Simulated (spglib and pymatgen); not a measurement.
Simulated powder pattern, Co Kα, λ = 1.79026 Å (kinematic, ideal powder, no thermal factors, no anomalous dispersion; the 14 strongest lines at most, above 1 %, up to 2θ = 90°):

```tsv
2θ (°)	I/Imax (%)
27.42	39
31.45	31
31.69	100
42.20	21
48.47	33
56.14	28
56.59	5.1
58.93	31
59.08	18
66.19	5.5
77.29	11
79.81	16
85.68	9.2
86.18	5.6
```

Task: Pick the candidate that matches the pattern.
(A) WO3, Pmma (No. 51), a = 7.7203 Å, b = 3.8597 Å, c = 3.8668 Å, α = β = γ = 90.00°
(B) Ba3Sr, I4/mmm (No. 139), a = b = 6.3052 Å, c = 13.0334 Å, α = β = γ = 90.00°
(C) BaSr3, Fm-3m (No. 225), a = b = c = 9.7501 Å, α = β = γ = 90.00°
(D) BaO, P6₃mc (No. 186), a = b = 4.3612 Å, c = 6.6056 Å, α = β = 90.00°, γ = 120.00°

Result: D, BaO, P6₃mc (No. 186), a = b = 4.3612 Å, c = 6.6056 Å, α = β = 90.00°, γ = 120.00°

Other candidates: BaSr3, DFT-relaxed, Materials Project mp-1183324; Ba3Sr, DFT-relaxed, Materials Project mp-1183345; WO3, DFT-relaxed, Materials Project mp-715923.

Coordinates from mp-1178514 of the Materials Project (computed, not measured). Worked out with spglib and pymatgen to 0.01 Å.
